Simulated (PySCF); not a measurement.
Gas-phase reaction: 2 AlH3 + 3 O2 ⇌ 2 Al(OH)3

Method: PySCF energies plus ideal-gas RRHO corrections (1 bar). † marks an energy on the PBE0/def2-TZVP geometry and frequencies; other levels use their own. CCSD(T) freezes the core. 6-31G* has spherical d functions here. Open shells (unrestricted): O2 (multiplicity 3); the rest are closed-shell singlets. AlH3, Al(OH)3: computed as isolated molecules; such fragments, hydroxides, amides, oligomers or adducts are transient or little studied in the gas. CCSD(T) isn't extrapolated to the basis-set limit.

| level | ΔH°(298 K), kJ |
|---|---|
| CCSD(T)/def2-SVP† | ? |
| HF/6-31G* | ? |
| PBE0/def2-SVP† | ? |
| PBE0/def2-TZVP | -2053 |
| r2SCAN/def2-TZVP† | -2071 |
| ωB97M-V/def2-TZVP† | -2137 |

Some entries are withheld; supply them.


- CCSD(T)/def2-SVP†, ΔH°(298 K), kJ: -1984
- HF/6-31G*, ΔH°(298 K), kJ: -1766
- PBE0/def2-SVP†, ΔH°(298 K), kJ: -1958
